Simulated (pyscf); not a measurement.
This saddle point was located with ωB97X-D3(BJ)/def2-SVP in PySCF.

```xyz
12

Ga    -0.7326     0.0372    -0.4627
O     -1.1483    -0.2636     1.3602
O      0.9906    -0.3084    -0.7496
O     -1.9509    -0.3540    -1.7014
H     -0.6488    -0.8876     1.9033
H      1.2093    -0.5020    -1.6674
H     -2.8686    -0.2392    -1.4338
Si    -1.0740     1.6544     1.8182
H     -0.9148     1.6624     0.1630
H     -2.5237     1.6898     2.1415
H     -0.7043     3.1120     1.6799
H     -0.1409     1.2555     2.9192
```
Charge 0, spin multiplicity 1.

Surface: singlet, charge 0. Lowest wavenumbers (cm⁻¹): 229i, 67, 132, 169, 174.

Task: Name the species on either side of this saddle.

Result: `[OH][Ga]([OH])[OH]` + `[SiH4]` <-> `[OH][GaH][OH]` + `[OH][SiH3]`, a four-centre exchange read from left to right: Ga–O, H–Si broken and Ga–H, O–Si formed. At ωB97M-D3(BJ)/def2-TZVP it lies +19.4 kJ/mol from the left side and +54.9 kJ/mol from the right (each side as separated species at their lowest minima found). On the reactant side the descent ends in a complex, 21.1 kJ/mol under the separated species and 27.2 kJ/mol under the saddle at ωB97X-D3(BJ)/def2-TZVP. On the product side the descent ends in an adduct with a Ga–O contact, 64.9 kJ/mol under the separated species and 101.3 kJ/mol under the saddle at ωB97X-D3(BJ)/def2-TZVP. What is counted as broken (Ga–O) persists as a longer contact in the product adduct; parting that adduct is a step of its own. At ωB97X-D3(BJ)/def2-TZVP the barrier from the zero used here is 6.1 kJ/mol. One saddle was located; it need not be the lowest between these sides. Elements up to Kr have no core potential and no relativistic terms here.
